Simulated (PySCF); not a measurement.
Homolysis of single bonds, series Al CH3-NH2. All species are isolated molecules in the gas phase. Strings in code marks are SMILES.

These are PBE-D3(BJ)/def2-TZVP // B3LYP-D3(BJ)/def2-TZVP in PySCF values and carry that method's errors. 

```tsv
species	dipole moment (D)
radical fragment (`[Al]([CH3])[CH3]`)	0.46
radical fragment (`[NH2]`)	…
radical fragment (`[NH2][Al][NH2]`)	0.90
whole molecule (`[NH2][Al]([NH2])[NH2]`)	0.00
```

Task: Fill in the missing entries.

Result: 
- radical fragment (`[NH2]`), dipole moment (D): 1.90
